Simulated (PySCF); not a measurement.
C2HF4, SMILES FC(F)[C](F)F (connectivity only; charge and spin as stated), charge +1, multiplicity 1.

Geometry optimised at B3LYP-D3(BJ)/def2-SVP. The multiplicity is an assumed one; other spin states were not compared. The isomer is the one that the SMILES or the coordinates give; other isomers of the formula were not compared. One conformer was computed; it need not be the lowest.

Method: PBE0/def2-TZVP in PySCF.

Symmetry labels are those of the subgroup Cs that the program uses (full group Cs).

### Question
List the valence orbital energies around the gap with their symmetry. (Estimate from the structure and the level; the computed values follow.)

### Answer

```tsv
orbital	symmetry	energy (eV)
HOMO−7	A"	-22.57
HOMO−6	A"	-22.11
HOMO−5	A'	-21.76
HOMO−4	A"	-21.63
HOMO−3	A"	-19.00
HOMO−2	A'	-18.85
HOMO−1	A"	-18.42
HOMO	A'	-17.10
LUMO	A'	-10.75
LUMO+1	A'	-5.03
LUMO+2	A"	-4.35
LUMO+3	A'	-3.08
```
